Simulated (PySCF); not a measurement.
Metal–ligand bonds in Cd(F)1–Y. All species are isolated molecules in the gas phase. One relaxed conformer stands for each flexible species; it need not be the lowest. Multiplicities are imposed; where one is given, others were not computed. Strings in code marks are SMILES.

Quantity: electronic energy of homolysis of the metal–ligand bond (relaxed doublet parts, no counterpoise, zero-point or spin–orbit term), in kJ/mol.

Level 1: B3LYP-D3(BJ)/def2-TZVP // BP86-D3(BJ)/def2-SVP (PySCF)
Level 2: PBE-D3(BJ)/def2-TZVP // BP86-D3(BJ)/def2-SVP (PySCF)
Level 3: TPSSh-D3(BJ)/def2-TZVP // BP86-D3(BJ)/def2-SVP (PySCF)

```csv
species,level 2,level 3
Cl: [Cd(F)(Cl)],373.5,372.4
OCH3: [Cd(F)(OCH3)],263.8,259.4
Br: [Cd(F)(Br)],342.4,345.4
N(CH3)2: [Cd(F)(N(CH3)2)],210.1,202.5
CH3: [Cd(F)(CH3)],281.9,266.9
F: [Cd(F)2],436.0,416.3
OH: [Cd(F)(OH)],340.4,321.5
NH2: [Cd(F)(NH2)],290.5,273.4
```

Q: What does level 1 give for each?

A: 
- Cl: [Cd(F)(Cl)]: 356.6
- OCH3: [Cd(F)(OCH3)]: 250.6
- Br: [Cd(F)(Br)]: 328.2
- N(CH3)2: [Cd(F)(N(CH3)2)]: 196.0
- CH3: [Cd(F)(CH3)]: 264.2
- F: [Cd(F)2]: 408.8
- OH: [Cd(F)(OH)]: 314.5
- NH2: [Cd(F)(NH2)]: 269.2
